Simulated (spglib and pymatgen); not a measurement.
```
BaReH9
1.0
    5.22524     0.00000     0.00000
   -2.61262     4.52519     0.00000
    0.00000     0.00000     9.69047
Ba Re H
2 2 18
Direct
  0.00000   0.00000   0.50000
  0.00000   0.00000   0.00000
  0.66667   0.33333   0.75000
  0.33333   0.66667   0.25000
  0.53321   0.06643   0.87364
  0.46679   0.93357   0.12636
  0.46679   0.53321   0.37364
  0.53321   0.46679   0.62636
  0.93357   0.46679   0.87364
  0.06643   0.53321   0.12636
  0.46679   0.93357   0.37364
  0.53321   0.06643   0.62636
  0.53321   0.46679   0.87364
  0.46679   0.53321   0.12636
  0.06643   0.53321   0.37364
  0.93357   0.46679   0.62636
  0.29943   0.14971   0.75000
  0.70057   0.85029   0.25000
  0.14971   0.29943   0.25000
  0.85029   0.70057   0.75000
  0.85029   0.14971   0.75000
  0.14971   0.85029   0.25000
```

**Question.** What is the symmetry of this crystal? Give space group, standard cell and sites.

**Answer.** Hexagonal, point group 6/mmm, Pearson symbol hP22; the primitive cell holds 22 atoms. Sites, in one of the equivalent choices of origin:

Space group P6₃/mmc (No. 194); a = b = 5.225 Å, c = 9.690 Å, α = β = 90.00°, γ = 120.00°

```tsv
atom	site	symmetry	x	y	z
Ba	2a	-3m.	0.0000	0.0000	0.0000
Re	2c	-6m2	0.3333	0.6667	0.2500
H	12k	.m.	0.0664	0.5332	0.1264
H	6h	mm2	0.1497	0.2994	0.2500
```

Coordinates from mp-28911 of the Materials Project (computed, not measured). Worked out with spglib and pymatgen to 0.01 Å.
